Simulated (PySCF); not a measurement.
Gas-phase reaction: P + SiH4 + H → H3SiPH2

Method: PySCF energies plus ideal-gas RRHO corrections (1 bar). † marks an energy on the PBE0/def2-TZVP geometry and frequencies; other levels use their own. MP2 freezes the core. 6-31G* has spherical d functions here. Open shells (unrestricted): P (multiplicity 4), H (multiplicity 2); the rest are closed-shell singlets. B3LYP is the form with VWN-RPA correlation. MP2 isn't extrapolated to the basis-set limit.

B3LYP/6-31G* gives ΔH°(298 K) = -512 kJ.

Question: What do PBE0/def2-QZVP†, MP2/def2-TZVPP†, PBE0/def2-SVP† give?

Answer: PBE0/def2-QZVP†: -536 kJ; MP2/def2-TZVPP†: -496 kJ; PBE0/def2-SVP†: -525 kJ. For scale, ΔH°(298 K) is -512 kJ at this level, -548 kJ at ωB97M-V/def2-TZVP†, and runs from -654 to -295 kJ over the 20 levels computed († marks an energy on the PBE0/def2-TZVP geometry).
